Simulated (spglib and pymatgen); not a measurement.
Space group I4/mmm (No. 139); a = b = 3.854 Å, c = 9.711 Å, α = β = γ = 90.00°

```tsv
atom	site	symmetry	x	y	z
Y	2a	4/mmm	0.0000	0.0000	0.0000
Co	4d	-4m2	0.0000	0.5000	0.2500
Si	4e	4mm	0.0000	0.0000	0.3705
```

Task: What layers does a cut along (101) meet, and what is the surface unit cell?

Result: Surface mesh 3.854 Å × 5.568 Å, angle 110.2°, area 20.13 Å². The stacking repeats (up to a lateral shift) every 3.582 Å. Layers (atoms within 0.1 Å grouped), per mesh:

| layer | height (Å) | atoms | gap to next (Å) |
|---|---|---|---|
| 1 | 0.00 | Si | 0.43 |
| 2 | 0.43 | Co | 0.90 |
| 3 | 1.33 | Y | 0.90 |
| 4 | 2.22 | Co | 0.43 |
| 5 | 2.65 | Si | 0.93 |

Coordinates from mp-5129 of the Materials Project (computed, not measured). Analysis: spglib and pymatgen, 0.01 Å.
